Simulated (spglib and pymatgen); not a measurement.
Simulated powder pattern, Fe Kα, λ = 1.93735 Å (kinematic, ideal powder, no thermal factors, no anomalous dispersion; the 14 strongest lines at most, above 1 %, up to 2θ = 90°):

```tsv
2θ (°)	I/Imax (%)
27.05	22
38.63	100
47.80	1.1
55.79	29
63.07	9.6
69.91	40
82.84	19
89.13	5.2
```

To which candidate does the pattern belong?
(A) SrHfN2, R-3m, hexagonal axes (No. 166), a = b = 3.3567 Å, c = 17.7661 Å, α = β = 90.00°, γ = 120.00°
(B) HfSiO4, I4₁/amd, origin choice 1 (No. 141), a = b = 6.5534 Å, c = 5.9645 Å, α = β = γ = 90.00°
(C) SrHfO3, Pm-3m (No. 221), a = b = c = 4.1412 Å, α = β = γ = 90.00°
(D) Sr4As2O, I4/mmm (No. 139), a = b = 4.8578 Å, c = 16.3489 Å, α = β = γ = 90.00°

C, SrHfO3, Pm-3m (No. 221), a = b = c = 4.1412 Å, α = β = γ = 90.00°

Other candidates: SrHfN2, DFT-relaxed, Materials Project mp-9383; HfSiO4, DFT-relaxed, Materials Project mp-4609; Sr4As2O, DFT-relaxed, Materials Project mp-8299.

Coordinates from mp-4551 of the Materials Project (computed, not measured). Worked out with spglib and pymatgen to 0.01 Å.
